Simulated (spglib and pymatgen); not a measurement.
# ErBi$_{2}$ClO$_{4}$ structure problem

A powder of ErBi2ClO4 is tetragonal.

Simulated powder pattern, Mo Kα, λ = 0.71073 Å (kinematic, ideal powder, no thermal factors, no anomalous dispersion; the 18 strongest lines at most, above 1 %, up to 2θ = 45°):

```
2θ (°)  I/Imax (%)
------  ----------
4.56           9.0
9.12           8.2
10.61           12
11.56           18
14.01          100
15.03           36
18.30          8.1
20.39           17
21.32           22
23.76           23
25.33           12
25.60           41
28.24           10
33.34           11
33.56          9.0
34.02          8.0
38.89          9.9
40.10           10
```

Index the lines and give the lattice centring and cell parameters.

Centring P, a = b = 3.842 Å, c = 8.940 Å, α = β = γ = 90.00°. Lines: 4.56° (001), 9.12° (002), 10.61° (100), 11.56° (101), 14.01° (102), 15.03° (110), 18.30° (004), 20.39° (113), 21.32° (200), 23.76° (114), 25.33° (105), 25.60° (212), 28.24° (204), 33.34° (215), 33.56° (302), 34.02° (310), 38.89° (314), 40.10° (322). The structure behind the pattern has space group P4/mmm (No. 123); the lines alone need not fix it.

Coordinates from mp-549709 of the Materials Project (computed, not measured). By spglib and pymatgen, symprec 0.01 Å.
